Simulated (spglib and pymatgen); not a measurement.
# LuGePt: a form to analyse

This cell was written in a non-standard basis with a shifted origin.

```xyz
12
Lattice="-7.0142 -1.0611 -3.8807 -1.1489 -3.8019 -1.6519 -4.4617 -5.6182 4.8325" Properties=species:S:1:pos:R:3 pbc="T T T"
Ge    -9.7571    -7.1756     0.6817
Ge    -6.8305    -4.6916    -1.4702
Ge    -4.6092    -4.1595     1.3606
Ge    -1.6826    -1.6754    -0.7912
Lu    -4.4361    -2.9448    -1.5552
Lu    -7.0036    -5.9062     1.4457
Lu   -10.7803    -8.1706    -1.9173
Lu    -8.8225    -5.5435    -3.7248
Pt    -6.2406    -8.8354     2.0561
Pt    -8.0742    -6.8624    -1.2096
Pt    -6.3479    -3.8175    -3.8175
Pt    -4.5143    -5.7905    -0.5519
```

Problem. What is the symmetry of this crystal? Give space group, standard cell and sites.

Solution. Orthorhombic, point group mmm, Pearson symbol oP12; the primitive cell holds 12 atoms. Sites, in one of the equivalent choices of origin:

Space group Pnma (No. 62); a = 6.8470 Å, b = 4.3015 Å, c = 7.5047 Å, α = 90.00°, β = 90.00°, γ = 90.00°

| atom | site | symmetry | x | y | z |
|---|---|---|---|---|---|
| Lu | 4c | .m. | 0.0027 | 0.2500 | 0.2960 |
| Ge | 4c | .m. | 0.1907 | 0.2500 | 0.9109 |
| Pt | 4c | .m. | 0.2070 | 0.7500 | 0.0841 |

Coordinates from mp-13580 of the Materials Project (computed, not measured). (spglib and pymatgen; tolerance 0.01 Å.)
